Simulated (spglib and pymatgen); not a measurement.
# Sr$_{2}$Ta$_{2}$O$_{7}$: one structure

Consider the following.

```
CELL_PARAMETERS angstrom
      1.98079   -13.67705     0.00000
      1.98079    13.67705     0.00000
      0.00000     0.00000     5.71109
ATOMIC_POSITIONS crystal
  Sr 0.44690 0.55310 0.23710
  Sr 0.55310 0.44690 0.73710
  Sr 0.28640 0.71360 0.75030
  Sr 0.71360 0.28640 0.25030
  Ta 0.94500 0.05500 0.73940
  Ta 0.05500 0.94500 0.23940
  Ta 0.84050 0.15950 0.24390
  Ta 0.15950 0.84050 0.74390
  O  0.20750 0.79250 0.51090
  O  0.79250 0.20750 0.01090
  O  0.10100 0.89900 0.48790
  O  0.89900 0.10100 0.98790
  O  0.64910 0.35090 0.73930
  O  0.35090 0.64910 0.23930
  O  0.54680 0.45320 0.23670
  O  0.45320 0.54680 0.73670
  O  0.00180 0.99820 0.49530
  O  0.99820 0.00180 0.99530
  O  0.90270 0.09730 0.47190
  O  0.09730 0.90270 0.97190
  O  0.79520 0.20480 0.48760
  O  0.20480 0.79520 0.98760
```

Question: Determine the space group and list the independent atoms.

Answer: Orthorhombic, point group mm2, Pearson symbol oS44; the primitive cell holds 22 atoms. Sites, in one of the equivalent choices of origin:

Space group Cmc2₁ (No. 36); a = 3.962 Å, b = 27.354 Å, c = 5.711 Å, α = β = γ = 90.00°

| atom | site | symmetry | x | y | z |
|---|---|---|---|---|---|
| Sr | 4a | m.. | 0.0000 | 0.5531 | 0.2371 |
| Sr | 4a | m.. | 0.0000 | 0.2864 | 0.2503 |
| Ta | 4a | m.. | 0.0000 | 0.0550 | 0.7394 |
| Ta | 4a | m.. | 0.0000 | 0.1595 | 0.2439 |
| O | 4a | m.. | 0.0000 | 0.2075 | 0.0109 |
| O | 4a | m.. | 0.0000 | 0.1010 | 0.9879 |
| O | 4a | m.. | 0.0000 | 0.6491 | 0.2393 |
| O | 4a | m.. | 0.0000 | 0.4532 | 0.2367 |
| O | 4a | m.. | 0.0000 | 0.0018 | 0.9953 |
| O | 4a | m.. | 0.0000 | 0.0973 | 0.4719 |
| O | 4a | m.. | 0.0000 | 0.2048 | 0.4876 |

Structure: Materials Project mp-13664, relaxed with DFT. Analysis: spglib and pymatgen, 0.01 Å.
